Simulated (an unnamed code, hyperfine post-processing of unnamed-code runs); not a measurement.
# A contact shift by hand: 31P in LiMnP3O9

A spin-polarised calculation (DFT, PBEsol+U, plane-wave PAW, default files (PAW set soft_2), collinear spin, scalar-relativistic; the unnamed code) with all Mn moments parallel (S = 2.5 each) puts a spin density ρ↑ − ρ↓ of 0.1446 e/Å³, counted along the moments, at one P nucleus (2 Mn through links of 124° (2)). Take g = 2, spin-only moments and Θ = 0 K (a pure Curie law); γ/2π of 31P is 17.2515 MHz/T.

**Task.** Find the contact field, the hyperfine constant and the contact shift at 340 K and 270 K, supposing that the crystal is a paramagnet with these local moments at both.

1. A spin density ρ_s carries a moment density μB ρ_s, and the contact field is B_c = (2μ₀/3) μB ρ_s. For 1 e/Å³ that is 7.769 T, so B_c = 1.123 T.

2. With H = A S·I summed over the ions, A = γB_c/(2πS) = 17.2515 × 1.123 / 2.5 = 7.75 MHz.

3. In a field B0 the paramagnet reaches only a fraction of saturation, M/M_sat = g μB (S + 1) B0 / [3 k_B (T − Θ)]. At 340 K this is 4.6098e-03 per tesla, or 4.33 % at 9.4 T.

4. The shift is that fraction of B_c over B0, so B0 drops out: δ = 1.123 × 4.6098e-03 × 10⁶ = 5180 ppm at 340 K.

5. At 270 K it scales by (340 − Θ)/(270 − Θ) = 1.259, to 6520 ppm.

6. The sign says that the spin at the nucleus is parallel to the Mn moments, as where half-filled orbitals delocalise onto the site. Over this level and the 2 others of the session's ladder with the same moment and an open gap (any hybrids aside), the field runs from 0.978 to 1.15 T. Orbital and pseudocontact parts are not included.

Measured cost of this study's runs, whether or not they are used above (unnamed code, LiMnP3O9, 28 atoms, k-mesh 3×3×3), all on 4 threads of Intel Xeon Platinum 8375C at 2.90GHz (Ice Lake), shared host:

| run | level | cutoff | runs | wall time |
| --- | --- | --- | --- | --- |
| relaxation of atoms and fields at the nuclei | PBEsol+U, spin-polarised | 420 eV | 1 | 3.2 min |
| SCF and fields at the nuclei | PBEsol+U, spin-polarised | 420 eV | 2 | 30 to 35 s each |
| SCF and fields at the nuclei | r2SCAN+U, spin-polarised | 500 eV | 1 | 49 s |
| SCF and fields at the nuclei | LDA+U, spin-polarised | 420 eV | 1 | 24 s |
| SCF and fields at the nuclei (altered settings) | PBEsol+U with dispersion, spin-polarised | 420 eV | 1 | 29 s |

[Hosts, paths, dates, database ids (printed as entryN), source tags and the programs' standing remarks are cut or masked in the printed files.]
